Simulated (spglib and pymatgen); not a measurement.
The cell below is in an arbitrary setting: basis, origin, orientation and order of atoms are not standard.

```
CELL_PARAMETERS angstrom
      0.00000     5.08573     0.00000
     -2.54286     2.54286     5.67830
      0.00000     0.00000    11.35661
ATOMIC_POSITIONS crystal
  Cr 0.32492 0.40704 0.64295
  Cr 0.82492 0.40704 0.89295
  O  0.42211 0.92352 0.55789
  O  0.92211 0.92352 0.46153
  O  0.21125 0.11790 0.71070
  O  0.71125 0.11790 0.11434
  O  0.72773 0.89056 0.97801
  O  0.93859 0.69618 0.82520
  O  0.43859 0.69618 0.42156
  O  0.22773 0.89056 0.07437
  Tb 0.82492 0.40704 0.39295
  Tb 0.32492 0.40704 0.14295
```

**Question.** Reduce this cell to its standard setting and name the space group.

**Answer.** Tetragonal, point group 4/m, Pearson symbol tI24; the primitive cell holds 12 atoms. Sites, in one of the equivalent choices of origin:

Space group I4₁/a, origin choice 1 (No. 88); a = 5.086 Å, b = 5.086 Å, c = 11.357 Å, α = 90.00°, β = 90.00°, γ = 90.00°

```csv
atom,site,symmetry,x,y,z
Tb,4a,-4..,0.0000,0.0000,0.0000
Cr,4b,-4..,0.0000,0.0000,0.5000
O,16f,1,0.2418,0.3554,0.0768
```

The structure is the DFT-relaxed one (GGA, GGA+U or r2SCAN) of Materials Project entry mp-1101796. Worked out with spglib and pymatgen to 0.01 Å.
